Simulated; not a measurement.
# Transmission past a defect: armchair graphene nanoribbon (N = 4, H edges), Pt in place of one C, part 3 of 5

What does the defect do to the conductance?

DFT PBE, plane waves, PAW; relaxation of a wire's period (the session's first sound run).

So far. Step 2 (Relaxation of atoms and period): The cell's length comes to 4.324 Å with spin left out. Step 3 (The perfect wire): At the computed energy nearest the Fermi level there are 0 channels a spin; the gap is 2.46 eV.

## (4) Relaxing the junction

This step: DFT PBE, plane waves, PAW; relaxation of a junction in a wire, ends held.

System of this step: armchair graphene nanoribbon (N = 4, H edges), Pt in place of one C. The cell holds 84 atoms: 55 C, 28 H and 1 Pt. Its edges and angles: a = 12.543 Å, b = 7.000 Å, c = 30.267 Å, α = 90.0°, β = 90.0°, γ = 90.0°. Regions: held atoms, 48 atoms (32 C and 16 H); free atoms, 36 atoms (23 C, 12 H and 1 Pt). Vacuum lies along a and b. The structure's axis is c.

36 atoms at the defect are free to relax, while 48 stay where the perfect wire has them, so that the ends still repeat as a lead. The cutoff is set under the files' recommended one to save time.

File input.yaml:

```yaml
crystal:
  lattice:
    - [12.543, 0.0, 0.0]
    - [0.0, 7.0, 0.0]
    - [0.0, 0.0, 30.2674500853]
  atoms:
    - { symbol: C, position: [0.354757898, 0.5, 0.001179639] }
    - { symbol: C, position: [0.548978842, 0.5, 0.999903585] }
    - { symbol: C, position: [0.354757898, 0.5, 0.046439409] }
    - { symbol: C, position: [0.548978842, 0.5, 0.047715463] }
    - { symbol: H, position: [0.721727157, 0.5, 0.055671512] }
    - { symbol: H, position: [0.27823797, 0.5, 0.063376107] }
    - { symbol: C, position: [0.450986285, 0.5, 0.071332156] }
    - { symbol: C, position: [0.645207229, 0.5, 0.07260821] }
    - { symbol: C, position: [0.450986285, 0.5, 0.119144034] }
    - { symbol: C, position: [0.645207229, 0.5, 0.11786798] }
    - { symbol: H, position: [0.27823797, 0.5, 0.127100083] }
    - { symbol: H, position: [0.721727157, 0.5, 0.134804679] }
    - { symbol: C, position: [0.354757898, 0.5, 0.144036782] }
    - { symbol: C, position: [0.548978842, 0.5, 0.142760728] }
    - { symbol: C, position: [0.354757898, 0.5, 0.189296552] }
    - { symbol: C, position: [0.548978842, 0.5, 0.190572605] }
    - { symbol: H, position: [0.721727157, 0.5, 0.198528655] }
    - { symbol: H, position: [0.27823797, 0.5, 0.20623325] }
    - { symbol: C, position: [0.450986285, 0.5, 0.214189299] }
    - { symbol: C, position: [0.645207229, 0.5, 0.215465353] }
    - { symbol: C, position: [0.450986285, 0.5, 0.262001177] }
    - { symbol: C, position: [0.645207229, 0.5, 0.260725123] }
    - { symbol: H, position: [0.27823797, 0.5, 0.269957226] }
    - { symbol: H, position: [0.721727157, 0.5, 0.277661821] }
    - { symbol: C, position: [0.354757898, 0.5, 0.286893925] }
    - { symbol: C, position: [0.548978842, 0.5, 0.285617871] }
    - { symbol: C, position: [0.354757898, 0.5, 0.332153694] }
    - { symbol: C, position: [0.548978842, 0.5, 0.333429748] }
    - { symbol: H, position: [0.721727157, 0.5, 0.341385798] }
    - { symbol: H, position: [0.27823797, 0.5, 0.349090393] }
    - { symbol: C, position: [0.450986285, 0.5, 0.357046442] }
    - { symbol: C, position: [0.645207229, 0.5, 0.358322496] }
    - { symbol: C, position: [0.450986285, 0.5, 0.40485832] }
    - { symbol: C, position: [0.645207229, 0.5, 0.403582266] }
    - { symbol: H, position: [0.27823797, 0.5, 0.412814369] }
    - { symbol: H, position: [0.721727157, 0.5, 0.420518964] }
    - { symbol: C, position: [0.354757898, 0.5, 0.429751067] }
    - { symbol: C, position: [0.548978842, 0.5, 0.428475014] }
    - { symbol: C, position: [0.354757898, 0.5, 0.475010837] }
    - { symbol: C, position: [0.548978842, 0.5, 0.476286891] }
    - { symbol: H, position: [0.721727157, 0.5, 0.484242941] }
    - { symbol: H, position: [0.27823797, 0.5, 0.491947536] }
    - { symbol: Pt, position: [0.450986285, 0.571428571, 0.499903585], spin: 0.6 }
    - { symbol: C, position: [0.645207229, 0.5, 0.501179639] }
    - { symbol: C, position: [0.450986285, 0.5, 0.547715463] }
    - { symbol: C, position: [0.645207229, 0.5, 0.546439409] }
    - { symbol: H, position: [0.27823797, 0.5, 0.555671512] }
    - { symbol: H, position: [0.721727157, 0.5, 0.563376107] }
    - { symbol: C, position: [0.354757898, 0.5, 0.57260821] }
    - { symbol: C, position: [0.548978842, 0.5, 0.571332156] }
    - { symbol: C, position: [0.354757898, 0.5, 0.61786798] }
    - { symbol: C, position: [0.548978842, 0.5, 0.619144034] }
    - { symbol: H, position: [0.721727157, 0.5, 0.627100083] }
    - { symbol: H, position: [0.27823797, 0.5, 0.634804679] }
    - { symbol: C, position: [0.450986285, 0.5, 0.642760728] }
    - { symbol: C, position: [0.645207229, 0.5, 0.644036782] }
    - { symbol: C, position: [0.450986285, 0.5, 0.690572605] }
    - { symbol: C, position: [0.645207229, 0.5, 0.689296552] }
    - { symbol: H, position: [0.27823797, 0.5, 0.698528655] }
    - { symbol: H, position: [0.721727157, 0.5, 0.70623325] }
    - { symbol: C, position: [0.354757898, 0.5, 0.715465353] }
    - { symbol: C, position: [0.548978842, 0.5, 0.714189299] }
    - { symbol: C, position: [0.354757898, 0.5, 0.760725123] }
    - { symbol: C, position: [0.548978842, 0.5, 0.762001177] }
    - { symbol: H, position: [0.721727157, 0.5, 0.769957226] }
    - { symbol: H, position: [0.27823797, 0.5, 0.777661821] }
    - { symbol: C, position: [0.450986285, 0.5, 0.785617871] }
    - { symbol: C, position: [0.645207229, 0.5, 0.786893925] }
    - { symbol: C, position: [0.450986285, 0.5, 0.833429748] }
    - { symbol: C, position: [0.645207229, 0.5, 0.832153694] }
    - { symbol: H, position: [0.27823797, 0.5, 0.841385798] }
    - { symbol: H, position: [0.721727157, 0.5, 0.849090393] }
    - { symbol: C, position: [0.354757898, 0.5, 0.858322496] }
    - { symbol: C, position: [0.548978842, 0.5, 0.857046442] }
    - { symbol: C, position: [0.354757898, 0.5, 0.903582266] }
    - { symbol: C, position: [0.548978842, 0.5, 0.90485832] }
    - { symbol: H, position: [0.721727157, 0.5, 0.912814369] }
    - { symbol: H, position: [0.27823797, 0.5, 0.920518964] }
    - { symbol: C, position: [0.450986285, 0.5, 0.928475014] }
    - { symbol: C, position: [0.645207229, 0.5, 0.929751067] }
    - { symbol: C, position: [0.450986285, 0.5, 0.976286891] }
    - { symbol: C, position: [0.645207229, 0.5, 0.975010837] }
    - { symbol: H, position: [0.27823797, 0.5, 0.984242941] }
    - { symbol: H, position: [0.721727157, 0.5, 0.991947536] }
magnetization:
  spin_polarized: true
kpoints:
  mp_grid: { grid: [1, 1, 1] }
scf:
  occupations: { method: fermi_dirac, width: 0.1 }
hamiltonian:
  xc: pbe
relax:
  constraints:
    - { sites: [0, 1, 2, 3, 4, 5, 6, 7, 8, 9, 10, 11, 12, 13, 14, 15, 16, 17, 18, 19, 20, 21, 22, 23, 60, 61, 62, 63, 64, 65, 66, 67, 68, 69, 70, 71, 72, 73, 74, 75, 76, 77, 78, 79, 80, 81, 82, 83] }
  f_tol: 0.07
  max_steps: 30
basis:
  ecutwfc: "340 eV"
```

The run is started by

```
dft run input.yaml --threads 8 --pin off --max-ram 16384MiB --backend cpu --events-out ev --progress --plain --runs-dir out
```

Numbers of over 12 decimals in the logs are rounded to 6 here.

The log of the run:

```text
[...]
Crystal: 84 atoms, lattice volume = 2657.512 Å³
Basis set: ecut = 340 eV, 37915 PW (Γ), exchange–correlation on 160×90×384 points (8 copies of the dense FFT grid, shifted against one another)
Bands: 218, of which v1, the nominal top of the filled ones, is band 133 counted from 1 (132 counted from 0)
Symmetry: 1 space group operations
[...]
k-points: 1
[...]
Starting moments: Σ|m| = 0.6 μB on 1 of 84 sites
[...]
SCF iter   1: F=—  HF=-26801.743263 eV  |F-HF|=—  |Δ(HF+E_count)|=         —  Δρ=3.63e-2 (↑3.63e-2 ↓3.52e-2)  dr2=1.68e2  dr2_m=1.37e-1  M=0.157 μB ∫|m|=0.247 μB  β_m=0.30  ethr=3.10e-3  ⟨swp⟩=6.5  Hψ=2176  notcnv=0  defer=69
[...]
spin=Collinear: Resta preconditioning applied to the charge; magnetization (m = ρ↑ − ρ↓) channel mixes plain (no charge-response kernel on spin).
SCF iter   2: F=—  HF=-26763.897047 eV  |F-HF|=—  |Δ(HF+E_count)|=    3.78e1  Δρ=2.16e-2 (↑2.09e-2 ↓2.16e-2)  dr2=4.90e1  dr2_m=1.00e-1  M=0.005 μB ∫|m|=0.145 μB  β_m=0.30  ethr=3.10e-3  ⟨swp⟩=4.0  Hψ=979  notcnv=0  defer=126
[...]
SCF iter   7: F=—  HF=-26747.407853 eV  |F-HF|=—  |Δ(HF+E_count)|=   2.68e-3  Δρ=5.03e-4 (↑5.03e-4 ↓4.93e-4)  dr2=5.86e-3  dr2_m=3.68e-3  M=0.000 μB ∫|m|=0.022 μB  β_m=0.30  ethr=8.12e-6  ⟨swp⟩=3.0  Hψ=710  notcnv=0  defer=126
[...]
spin-set hold released at iteration 7 (site moments contracting): the magnetisation degrees of freedom join the quasi-Newton model from the next iteration; the mixer history was flushed
SCF iter   8: F=—  HF=-26747.408767 eV  |F-HF|=—  |Δ(HF+E_count)|=   9.13e-4  Δρ=3.56e-4 (↑3.54e-4 ↓3.56e-4)  dr2=2.56e-3  dr2_m=1.93e-3  M=0.000 μB ∫|m|=0.018 μB  β_m=0.61  ethr=2.20e-6  ⟨swp⟩=1.0  Hψ=310  notcnv=0  defer=126
[...]
SCF iter  12: F=-26747.410378 eV  HF=-26747.410380 eV  |F-HF|=1.92e-6  |Δ(HF+E_count)|=   8.75e-7  Δρ=4.30e-6 (↑4.30e-6 ↓3.86e-6)  dr2=2.47e-6  dr2_m=1.84e-7  M=0.000 μB ∫|m|=0.002 μB  ethr=2.53e-9  ⟨swp⟩=3.0  Hψ=871  notcnv=0
WARN: the starting moments were not kept: the SCF closed with an absolute magnetisation of 1.7e-3 μB, where they sum to 0.6 μB in size (1 site). That is at most 0.1 of that sum. Measured as dr2_m measures the in/out step, that magnetisation stands 8.9e-8 eV from none, at or under the dr2_threshold of 1.0e-4 eV: it is no larger than a step whose dr2_m would equal this threshold. The system may hold no moment; this SCF [...]
SCF 1 converged in 12 iterations: F = -26747.410378 eV  dr2 = 2.47e-6
[...]
relax step   1: F+E_penalty+E_count = -26747.41037768 eV  Δ(F+E_penalty+E_count) = +0.000e0 eV  max|allowed force component| = 2.527e1 eV/Å  Δτ_max = 0.0000 Å  (12 SCF iters, dr2 threshold 1.00e-4 eV, accepted)
[...]
Starting moments: Σ|m| = 0.6 μB on 1 of 84 sites; this step starts from the density that it was given
[...]
SCF iter   9: F=-26757.296685 eV  HF=-26757.296685 eV  |F-HF|=9.38e-8  |Δ(HF+E_count)|=   1.57e-6  Δρ=2.57e-6 (↑2.52e-6 ↓2.57e-6)  dr2=4.44e-7  dr2_m=4.93e-8  M=0.000 μB ∫|m|=0.000 μB  ethr=2.46e-9  ⟨swp⟩=1.0  Hψ=944  notcnv=0
the starting moments were not kept: the SCF closed with an absolute magnetisation of 4.4e-4 μB, where they sum to 0.6 μB in size (1 site). That is at most 0.1 of that sum. Measured as dr2_m measures the in/out step, that magnetisation stands 9.4e-9 eV from none, at or under the dr2_threshold of 1.0e-4 eV: it is no larger than a step whose dr2_m would equal this threshold.
SCF 2 converged in 9 iterations: F = -26757.296685 eV  dr2 = 4.44e-7
[...]
relax step   2: F+E_penalty+E_count = -26757.29668501 eV  Δ(F+E_penalty+E_count) = -9.886e0 eV  max|allowed force component| = 8.464e0 eV/Å  Δτ_max = 0.1965 Å  (9 SCF iters, dr2 threshold 1.00e-4 eV, accepted)
SCF iter   1: F=—  HF=-26759.324343 eV  |F-HF|=—  |Δ(HF+E_count)|=         —  Δρ=3.60e-3 (↑3.60e-3 ↓3.45e-3)  dr2=5.79e-1  dr2_m=1.68e-2  M=0.000 μB ∫|m|=0.033 μB  β_m=0.30  ethr=1.66e-3  ⟨swp⟩=5.0  Hψ=1341  notcnv=0  defer=88
[...]
SCF iter   9: F=-26759.195817 eV  HF=-26759.195817 eV  |F-HF|=2.13e-7  |Δ(HF+E_count)|=   1.49e-6  Δρ=3.40e-6 (↑3.30e-6 ↓3.40e-6)  dr2=5.15e-7  dr2_m=1.35e-7  M=0.000 μB ∫|m|=0.001 μB  ethr=9.70e-10  ⟨swp⟩=1.0  Hψ=980  notcnv=0
[...]
SCF 3 converged in 9 iterations: F = -26759.195817 eV  dr2 = 5.15e-7
relax step   3: F+E_penalty+E_count = -26759.19581696 eV  Δ(F+E_penalty+E_count) = -1.899e0 eV  max|allowed force component| = 2.978e0 eV/Å  Δτ_max = 0.1946 Å  (9 SCF iters, dr2 threshold 1.00e-4 eV, accepted)
[... from here on, the SCF cycles and remarks between the steps are left out ...]
relax step   4: F+E_penalty+E_count = -26759.64452328 eV  Δ(F+E_penalty+E_count) = -4.487e-1 eV  max|allowed force component| = 3.940e-1 eV/Å  Δτ_max = 0.1983 Å  (9 SCF iters, dr2 threshold 1.00e-4 eV, accepted)
relax step   5: F+E_penalty+E_count = -26759.79605495 eV  Δ(F+E_penalty+E_count) = -1.515e-1 eV  max|allowed force component| = 5.937e-1 eV/Å  Δτ_max = 0.1981 Å  (11 SCF iters, dr2 threshold 9.70e-6 eV, accepted)
relax step   6: F+E_penalty+E_count = -26759.87894015 eV  Δ(F+E_penalty+E_count) = -8.289e-2 eV  max|allowed force component| = 3.965e-1 eV/Å  Δτ_max = 0.2000 Å  (10 SCF iters, dr2 threshold 2.20e-5 eV, accepted)
relax step   7: F+E_penalty+E_count = -26759.92563049 eV  Δ(F+E_penalty+E_count) = -4.669e-2 eV  max|allowed force component| = 2.274e-1 eV/Å  Δτ_max = 0.1916 Å  (9 SCF iters, dr2 threshold 7.01e-5 eV, accepted)
relax step   8: F+E_penalty+E_count = -26759.95898919 eV  Δ(F+E_penalty+E_count) = -3.336e-2 eV  max|allowed force component| = 1.341e-1 eV/Å  Δτ_max = 0.1953 Å  (10 SCF iters, dr2 threshold 1.70e-5 eV, accepted)
relax step   9: F+E_penalty+E_count = -26759.98844196 eV  Δ(F+E_penalty+E_count) = -2.945e-2 eV  max|allowed force component| = 1.174e-1 eV/Å  Δτ_max = 0.1967 Å  (11 SCF iters, dr2 threshold 5.91e-6 eV, accepted)
relax step  10: F+E_penalty+E_count = -26760.01309274 eV  Δ(F+E_penalty+E_count) = -2.465e-2 eV  max|allowed force component| = 1.239e-1 eV/Å  Δτ_max = 0.1957 Å  (15 SCF iters, accepted)
relax step  11: F+E_penalty+E_count = -26760.03280583 eV  Δ(F+E_penalty+E_count) = -1.971e-2 eV  max|allowed force component| = 6.436e-2 eV/Å  Δτ_max = 0.1949 Å  (10 SCF iters, dr2 threshold 1.18e-5 eV, accepted)
[...]
atom  11  H     -0.04238942    -0.00012066    -0.02440743
  atom  12  H      0.04147520    -0.00015858     0.02386826
  atom  13  C      0.02193272     0.00341079    -0.00954386
  atom  14  C     -0.00767376     0.01596800     0.01907964
  atom  15  C      0.02897859    -0.00714292    -0.00188065
  atom  16  C     -0.00127558     0.00157355    -0.02879035
  atom  17  H      0.04266993    -0.00788821    -0.02817720
  atom  18  H     -0.04507968     0.00205192     0.02288939
  atom  19  C     -0.01295732    -0.17486945     0.03191837
  atom  20  C     -0.00832183    -0.07804112    -0.01811104
  atom  21  C      0.00405416     0.24948624    -0.24790280
  atom  22  C      0.03148168    -0.03377701    -0.17715841
  atom  23  H      0.04085124    -0.01892751     0.07379692
  atom  24  H      0.02660826     0.03518769     0.00885287
  atom  25  C      0.00263613     0.00599474     0.01160925
  atom  26  C     -0.00010215    -0.00803341     0.02068723
  atom  27  C     -0.00566551    -0.01541784    -0.01089725
  atom  28  C      0.01114258     0.00072166    -0.00165017
  atom  29  H     -0.03216703     0.00422866     0.00410262
  atom  30  H      0.00642937     0.00343769    -0.00446549
  atom  31  C      0.00739248     0.01060652    -0.01076802
  atom  32  C      0.02198544    -0.00524449    -0.00337236
  atom  33  C     -0.02604480     0.02080959     0.02160587
  atom  34  C      0.00372815     0.00546239     0.00901904
  atom  35  H      0.05258628     0.01420056     0.01873329
  atom  36  H     -0.03964379    -0.00502058    -0.02439286
  atom  37  C     -0.03758158    -0.03833445    -0.02741742
  atom  38  C      0.01000940    -0.00346824     0.02434147
  atom  39  C      0.00907871     0.02546983     0.03214156
  atom  40  C     -0.03372310     0.02266340    -0.04773067
[...]
atom  73  C      0.02261998     0.00417239    -0.01241344
  atom  74  C     -0.00780254    -0.01063971     0.00415929
  atom  75  C      0.02702249     0.00090785     0.00913380
  atom  76  C     -0.00597192    -0.00206622    -0.00181587
  atom  77  H      0.04203926     0.00040026    -0.02336834
  atom  78  H     -0.04104192    -0.00108523     0.02404512
  atom  79  C      0.00890989     0.00194615     0.00550541
  atom  80  C     -0.02300921    -0.00053809    -0.01301595
  atom  81  C      0.00487568    -0.00064154    -0.00337993
  atom  82  C     -0.02603794    -0.00029818     0.00884806
  atom  83  H     -0.04213368    -0.00004950    -0.02344100
  atom  84  H      0.04105087     0.00011968     0.02403399
  max |Σ_I F_I| component: 1.72e-5 eV/Å
--- Relaxed structure (21 steps of the walk, 21 accepted, 0 SCFs on fresh bases) ---
  F+E_penalty+E_count = -26760.07252075 eV   max|allowed force component| = 5.535e-2 eV/Å
  atoms:
    - { symbol: C, position: [0.354757898, 0.500000, 0.001179639] }
    - { symbol: C, position: [0.548978842, 0.500000, 0.999903585] }
    - { symbol: C, position: [0.354757898, 0.500000, 0.046439409] }
    - { symbol: C, position: [0.548978842, 0.500000, 0.047715463] }
    - { symbol: H, position: [0.721727157, 0.500000, 0.055672] }
    - { symbol: H, position: [0.27823797, 0.500000, 0.063376107] }
    - { symbol: C, position: [0.450986, 0.500000, 0.071332156] }
    - { symbol: C, position: [0.645207229, 0.500000, 0.072608] }
    - { symbol: C, position: [0.450986, 0.500000, 0.119144034] }
    - { symbol: C, position: [0.645207229, 0.500000, 0.11786798] }
    - { symbol: H, position: [0.27823797, 0.500000, 0.127100083] }
    - { symbol: H, position: [0.721727157, 0.500000, 0.134804679] }
    - { symbol: C, position: [0.354757898, 0.500000, 0.144037] }
    - { symbol: C, position: [0.548978842, 0.500000, 0.142760728] }
    - { symbol: C, position: [0.354757898, 0.500000, 0.189296552] }
    - { symbol: C, position: [0.548978842, 0.500000, 0.190573] }
    - { symbol: H, position: [0.721727157, 0.500000, 0.198529] }
    - { symbol: H, position: [0.27823797, 0.500000, 0.206233] }
    - { symbol: C, position: [0.450986, 0.500000, 0.214189299] }
    - { symbol: C, position: [0.645207229, 0.500000, 0.215465353] }
    - { symbol: C, position: [0.450986, 0.500000, 0.262001177] }
    - { symbol: C, position: [0.645207229, 0.500000, 0.260725123] }
    - { symbol: H, position: [0.27823797, 0.500000, 0.269957226] }
    - { symbol: H, position: [0.721727157, 0.500000, 0.277661821] }
    - { symbol: C, position: [0.354938, 0.509367, 0.286851] }
    - { symbol: C, position: [0.548950, 0.504290, 0.285389] }
    - { symbol: C, position: [0.355854, 0.536918, 0.331658] }
    - { symbol: C, position: [0.549809, 0.524534, 0.332726] }
    - { symbol: H, position: [0.722276, 0.498193, 0.340429] }
    - { symbol: H, position: [0.279220, 0.545461, 0.348499] }
    - { symbol: C, position: [0.452739, 0.553851, 0.356122] }
    - { symbol: C, position: [0.646599, 0.524965, 0.357017] }
    - { symbol: C, position: [0.454612, 0.601517, 0.402465] }
    - { symbol: C, position: [0.648565, 0.560808, 0.401424] }
    - { symbol: H, position: [0.283595, 0.648916, 0.403856] }
    - { symbol: H, position: [0.725057, 0.564904, 0.418600] }
    - { symbol: C, position: [0.356335, 0.654161, 0.423857] }
    - { symbol: C, position: [0.553909, 0.604345, 0.425499] }
    - { symbol: C, position: [0.340388, 0.719649, 0.465421] }
    - { symbol: C, position: [0.566763, 0.644166, 0.471782] }
    - { symbol: H, position: [0.702344, 0.472254, 0.482785] }
    - { symbol: H, position: [0.261584, 0.750190, 0.479578] }
    - { symbol: Pt, position: [0.460059, 0.801452, 0.500779] }
    - { symbol: C, position: [0.637282, 0.545682, 0.499827] }
    - { symbol: C, position: [0.451312, 0.663997, 0.556375] }
    - { symbol: C, position: [0.630560, 0.515879, 0.544909] }
    - { symbol: H, position: [0.286790, 0.753974, 0.566481] }
    - { symbol: H, position: [0.693985, 0.432068, 0.560006] }
    - { symbol: C, position: [0.357735, 0.689166, 0.581197] }
    - { symbol: C, position: [0.544172, 0.573810, 0.572517] }
    - { symbol: C, position: [0.354985, 0.625089, 0.624246] }
    - { symbol: C, position: [0.545390, 0.541531, 0.619880] }
    - { symbol: H, position: [0.716641, 0.496765, 0.625053] }
    - { symbol: H, position: [0.281297, 0.639719, 0.642967] }
    - { symbol: C, position: [0.449147, 0.554842, 0.644549] }
    - { symbol: C, position: [0.641751, 0.504535, 0.643257] }
    - { symbol: C, position: [0.450810, 0.514282, 0.691204] }
    - { symbol: C, position: [0.644081, 0.491873, 0.688528] }
    - { symbol: H, position: [0.278426, 0.497547, 0.698289] }
    - { symbol: H, position: [0.721034, 0.474477, 0.704780] }
    - { symbol: C, position: [0.354757898, 0.500000, 0.715465] }
[...]
- { symbol: H, position: [0.721727157, 0.500000, 0.769957226] }
    - { symbol: H, position: [0.27823797, 0.500000, 0.777662] }
    - { symbol: C, position: [0.450986, 0.500000, 0.785618] }
    - { symbol: C, position: [0.645207229, 0.500000, 0.786894] }
    - { symbol: C, position: [0.450986, 0.500000, 0.833429748] }
    - { symbol: C, position: [0.645207229, 0.500000, 0.832153694] }
    - { symbol: H, position: [0.27823797, 0.500000, 0.841385798] }
    - { symbol: H, position: [0.721727157, 0.500000, 0.849090] }
    - { symbol: C, position: [0.354757898, 0.500000, 0.858322496] }
    - { symbol: C, position: [0.548978842, 0.500000, 0.857046442] }
    - { symbol: C, position: [0.354757898, 0.500000, 0.903582266] }
    - { symbol: C, position: [0.548978842, 0.500000, 0.904858] }
    - { symbol: H, position: [0.721727157, 0.500000, 0.912814369] }
    - { symbol: H, position: [0.27823797, 0.500000, 0.920518964] }
    - { symbol: C, position: [0.450986, 0.500000, 0.928475014] }
    - { symbol: C, position: [0.645207229, 0.500000, 0.929751067] }
    - { symbol: C, position: [0.450986, 0.500000, 0.976286891] }
    - { symbol: C, position: [0.645207229, 0.500000, 0.975010837] }
    - { symbol: H, position: [0.27823797, 0.500000, 0.984242941] }
    - { symbol: H, position: [0.721727157, 0.500000, 0.991947536] }
[key lines of the parts left out:]
SCF converged after 13 iterations
Magnetization: 0.0000 μB (133.0000 up, 133.0000 down)
Free energy (F): -26760.072521 eV
Fermi energy:    -1.459306 eV
```

It took 4.3 min on 8 threads of Arm Neoverse V1, shared host; peak memory 2.7 GiB; 33 min of CPU time.

Step by step:

```csv
step,energy less that of the first step (eV),largest force component (eV/Å)
1,0.0000,25.2712
2,-9.8863,8.4636
3,-11.7854,2.9777
4,-12.2341,0.3940
5,-12.3857,0.5937
6,-12.4686,0.3965
7,-12.5153,0.2274
8,-12.5486,0.1341
9,-12.5781,0.1174
10,-12.6027,0.1239
11,-12.6224,0.0644
12,-12.6224,0.0644
13,-12.6363,0.0687
14,-12.6444,0.1067
15,-12.6485,0.0917
16,-12.6526,0.0623
17,-12.6526,0.0623
18,-12.6559,0.1033
19,-12.6574,0.1019
20,-12.6594,0.0808
21,-12.6621,0.0554
```

The atoms that moved most (Å):

| atom | dx | dy | dz | length |
| --- | --- | --- | --- | --- |
| H47 | 0.107 | 1.778 | 0.327 | 1.811 |
| H42 | -0.209 | 1.751 | -0.374 | 1.803 |
| Pt43 | 0.114 | 1.610 | 0.027 | 1.614 |
| C39 | -0.180 | 1.538 | -0.290 | 1.575 |
| C49 | 0.037 | 1.324 | 0.260 | 1.350 |
| C45 | 0.004 | 1.148 | 0.262 | 1.178 |
| C37 | 0.020 | 1.079 | -0.178 | 1.094 |
| H35 | 0.067 | 1.042 | -0.271 | 1.079 |

This step gave:

```
energy at zero smearing : -26760.0578 eV
```

The largest force component on a free atom ends at 0.055 eV/Å, under the limit of 0.07. Pt ends nearest to C at 1.93 Å, C at 1.94 Å and C at 1.94 Å. 9 atoms of the wire itself, hydrogen apart, moved by over 0.45 Å, up to 1.58 Å.

(Part 3 of 5 ends here.)

[Logs are printed without paths, hosts, clocks, repeated set-up lines and the standing remarks that a program may print on its own settings, such as how far it seeks lower states.]

[Hosts, paths, dates, database ids (printed as entryN), source tags and the programs' standing remarks are cut or masked in the printed files.]
